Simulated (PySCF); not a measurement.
Gas-phase reaction: 2 SnO + O2 = 2 SnO2

Energies from PySCF, thermal terms from the rigid-rotor harmonic-oscillator model, ideal gas at 1 bar. † marks an energy on the PBE0/def2-TZVP geometry and frequencies. CCSD(T) freezes the core. Open shells (unrestricted): O2 (multiplicity 3); the rest are closed-shell singlets. Sn: scalar-relativistic def2 core potential, no spin-orbit coupling. SnO2: computed as isolated molecules; such fragments, hydroxides, amides, oligomers or adducts are transient or little studied in the gas. CCSD(T) isn't extrapolated to the basis-set limit. Warning, large T1 diagnostic: SnO, SnO2 (CCSD(T)/def2-SVP†, CCSD(T)/def2-TZVPP†).

M06-2X/def2-TZVP† gives ΔH°(298 K) = 23 kJ.

What do CCSD(T)/def2-SVP†, PBE0/def2-QZVP†, CCSD(T)/def2-TZVPP† give?

CCSD(T)/def2-SVP†: 142 kJ; PBE0/def2-QZVP†: 47 kJ; CCSD(T)/def2-TZVPP†: 28 kJ. For scale, ΔH°(298 K) is 23 kJ at this level, 58 kJ at ωB97M-V/def2-TZVP†, and runs from -156 to 205 kJ over the 18 levels computed.
